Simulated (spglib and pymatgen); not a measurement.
WOF3: one structure

```cif
data_F12O4W4
_chemical_formula_sum 'W4 O4 F12'
_space_group_name_H-M_alt 'P212121'
_space_group_IT_number 19
_space_group_name_Hall 'P 2ac 2ab'
_cell_length_a 4.97041
_cell_length_b 5.54779
_cell_length_c 9.16448
_cell_angle_alpha 90.000
_cell_angle_beta 90.000
_cell_angle_gamma 90.000
loop_
_space_group_symop_operation_xyz
  'x, y, z'
  '-x+1/2, -y, z+1/2'
  'x+1/2, -y+1/2, -z'
  '-x, y+1/2, -z+1/2'
loop_
_atom_site_label
_atom_site_type_symbol
_atom_site_symmetry_multiplicity
_atom_site_Wyckoff_symbol
_atom_site_fract_x
_atom_site_fract_y
_atom_site_fract_z
_atom_site_occupancy
W1 W 4 a 0.34869 0.38865 0.14296 1
O1 O 4 a 0.48856 0.12731 0.24798 1
F1 F 4 a 0.16362 0.14515 0.00117 1
F2 F 4 a 0.21211 0.60813 0.00421 1
F3 F 4 a 0.01956 0.39368 0.24212 1
```

Question: List the strongest reflections for Cu Kα radiation (λ = 1.54184 Å).

Answer: Simulated powder pattern, Cu Kα, λ = 1.54184 Å (kinematic, ideal powder, no thermal factors, no anomalous dispersion; the 30 strongest lines at most, above 1 %, up to 2θ = 90°):

```json
[
 {"2θ (°)": "18.70", "I/Imax (%)": "64", "hkl": "(011)"},
 {"2θ (°)": "20.33", "I/Imax (%)": "56", "hkl": "(101)"},
 {"2θ (°)": "24.04", "I/Imax (%)": "84", "hkl": "(110)"},
 {"2θ (°)": "25.21", "I/Imax (%)": "100", "hkl": "(012)"},
 {"2θ (°)": "25.96", "I/Imax (%)": "85", "hkl": "(111)"},
 {"2θ (°)": "26.46", "I/Imax (%)": "100", "hkl": "(102)"},
 {"2θ (°)": "31.06", "I/Imax (%)": "30", "hkl": "(112)"},
 {"2θ (°)": "33.49", "I/Imax (%)": "28", "hkl": "(013)"},
 {"2θ (°)": "33.76", "I/Imax (%)": "51", "hkl": "(021)"},
 {"2θ (°)": "37.12", "I/Imax (%)": "14", "hkl": "(120)"},
 {"2θ (°)": "37.50", "I/Imax (%)": "13", "hkl": "(201)"},
 {"2θ (°)": "38.20", "I/Imax (%)": "22", "hkl": "(113)"},
 {"2θ (°)": "38.44", "I/Imax (%)": "12", "hkl": "(121)"},
 {"2θ (°)": "39.74", "I/Imax (%)": "17", "hkl": "(210)"},
 {"2θ (°)": "40.99", "I/Imax (%)": "30", "hkl": "(211)"},
 {"2θ (°)": "46.62", "I/Imax (%)": "22", "hkl": "(114)"},
 {"2θ (°)": "47.14", "I/Imax (%)": "33", "hkl": "(203)"},
 {"2θ (°)": "47.93", "I/Imax (%)": "52", "hkl": "(123)"},
 {"2θ (°)": "53.38", "I/Imax (%)": "39", "hkl": "(222)"},
 {"2θ (°)": "53.83", "I/Imax (%)": "17", "hkl": "(131)"},
 {"2θ (°)": "55.18", "I/Imax (%)": "16", "hkl": "(124)"},
 {"2θ (°)": "55.98", "I/Imax (%)": "11", "hkl": "(115)"},
 {"2θ (°)": "56.44", "I/Imax (%)": "12", "hkl": "(301)"},
 {"2θ (°)": "57.15", "I/Imax (%)": "14", "hkl": "(214)"},
 {"2θ (°)": "58.33", "I/Imax (%)": "13", "hkl": "(033)"},
 {"2θ (°)": "60.55", "I/Imax (%)": "15", "hkl": "(025)"},
 {"2θ (°)": "61.85", "I/Imax (%)": "12", "hkl": "(312)"},
 {"2θ (°)": "65.47", "I/Imax (%)": "14", "hkl": "(215)"},
 {"2θ (°)": "65.64", "I/Imax (%)": "19", "hkl": "(320)"},
 {"2θ (°)": "66.36", "I/Imax (%)": "11", "hkl": "(313)"}
]
```

The structure is the DFT-relaxed one (GGA, GGA+U or r2SCAN) of Materials Project entry mp-753398. Worked out with spglib and pymatgen to 0.01 Å.
